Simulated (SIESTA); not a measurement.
Input and output of a self-consistent single point for a sheet of PtS2 (3 atoms in the cell) (SIESTA).

Method: GGA PBE with spin-orbit coupling, numerical atomic orbitals DZP, PseudoDojo PBE fully relativistic norm-conserving potentials (rewritten from UPF to PSML) (SIESTA).

```
PtS2
1.0
    3.43474     0.00000     0.00000
   -1.71737     2.97457     0.00000
    0.00000     0.00000    16.79262
Pt S
1 2
Direct
  0.98364   0.99940   0.49985
  0.33761   0.65825   0.58182
  0.67876   0.34236   0.41833
```

Reference input (self-consistent single point, DFT, GGA PBE, numerical atomic orbitals DZP, PseudoDojo PBE standard norm-conserving potentials (rewritten from UPF to PSML)): XC.functional = GGA; XC.authors = PBE; potentials = PseudoDojo PBE standard; PAO.BasisSize = DZP; PAO.EnergyShift = 0.005 Ry; MeshCutoff = 300 Ry; kgrid.MonkhorstPack = 8 8 1; OccupationFunction = MP; OccupationMPOrder = 0; ElectronicTemperature = 0.272 eV; MaxSCFIterations = 150; SCF.Mixer.Method = Broyden. This run's input differs from it in these lines:

```diff
@@ -1,2 +1,2 @@
-# files in the folder: Pt.psml S.psml (PseudoDojo PBE standard)
+# files in the folder: Pt.psml S.psml (PseudoDojo PBE fully relativistic)
 SystemName  PtS2
@@ -36,2 +36,8 @@
 ElectronicTemperature        0.272 eV
+Spin                         spin-orbit
+%block DM.InitSpin
+  1 0.00 0.00 0.00
+  2 0.00 0.00 0.00
+  3 0.00 0.00 0.00
+%endblock DM.InitSpin
```

Output (repeated stretches shortened):

```
        iscf     Eharris(eV)        E_KS(eV)     FreeEng(eV)     dDmax    Ef(eV) dHmax(eV)
   scf:    1    -4089.835814    -4138.567427    -4138.567690  0.395953 -2.167104 30.447626
     spin moment: {S} , |S| = {    0.00000    0.00000    0.00000 }     0.00000
   scf:    2    -4160.877859    -4156.076669    -4156.076712  0.281867 -4.685681  1.137135
     spin moment: {S} , |S| = {    0.00000   -0.00000    0.00000 }     0.00000
   scf:    3    -4156.340533    -4156.203998    -4156.204069  0.032544 -4.641206  0.653237
     spin moment: {S} , |S| = {    0.00000    0.00000    0.00000 }     0.00000
   [... lines left out ...]
     spin moment: {S} , |S| = {    0.00000   -0.00000    0.00000 }     0.00000
   scf:    8    -4156.268282    -4156.268781    -4156.268892  0.000725 -4.670101  0.003675
     spin moment: {S} , |S| = {   -0.00000    0.00000   -0.00000 }     0.00000
   scf:    9    -4156.268623    -4156.268783    -4156.268894  0.000224 -4.668704  0.000642
     spin moment: {S} , |S| = {    0.00000    0.00000    0.00000 }     0.00000
   scf:   10    -4156.268756    -4156.268783    -4156.268894  0.000013 -4.668608  0.000505
     spin moment: {S} , |S| = {    0.00000    0.00000   -0.00000 }     0.00000
SCF Convergence by DM+H criterion
max |DM_out - DM_in|         :     0.0000127103
max |H_out - H_in|      (eV) :     0.0005050581
SCF cycle converged after 10 iterations

Using DM_out to compute the final energy and forces

siesta: E_KS(eV) =            -4156.2688

siesta: E_KS - E_eggbox =     -4156.2688

siesta: Atomic forces (eV/Ang):
     1    1.383407    0.054999    0.061786
     2   -0.700696    0.152004   -0.525981
     3   -0.680589   -0.207482    0.463458
   Tot    0.002122   -0.000479   -0.000737
   Max    1.383407
   Res    0.617561    sqrt( Sum f_i^2 / 3N )
   Max    1.383407    constrained

Stress tensor Voigt[x,y,z,yz,xz,xy] (kbar):       -5.75      -10.87       12.63       -4.57        0.31       -0.11
(Free)E + p*V (eV/cell)    -4156.1267
Target enthalpy (eV/cell)    -4156.2689

   [... lines left out ...]
siesta: FreeEng =     -4156.268894
siesta: Cell volume =        171.568356 Ang**3
siesta:           1.32765438          9.28481764  kBar
   [... lines left out ...]
     2     0.045778    5.954222    0.000000   -0.000000    0.000000    0.000000  S
     3     0.044663    5.955337    0.000000   -0.000000    0.000000   -0.000000  S
 Total    -0.000000                0.000000    0.000000    0.000000    0.000000

siesta: Electric dipole (a.u.)  =   -0.000000   -0.000000   -0.000661
siesta: Electric dipole (Debye) =   -0.000000   -0.000000   -0.001680
```

The run converged in 10 iterations. Against the reference run the largest force goes from 1.406 to 1.386 eV/Å and the gap on the mesh goes from 1.277 to 1.182 eV.

The starting cell was generated: these elements placed on a structure prototype, without a prior relaxation; it need not be a known phase or ordering of this composition. Its atoms were displaced at random. Values carry the incompleteness of an atom-centred basis. Forces in this geometry exceed 1 eV/Å.
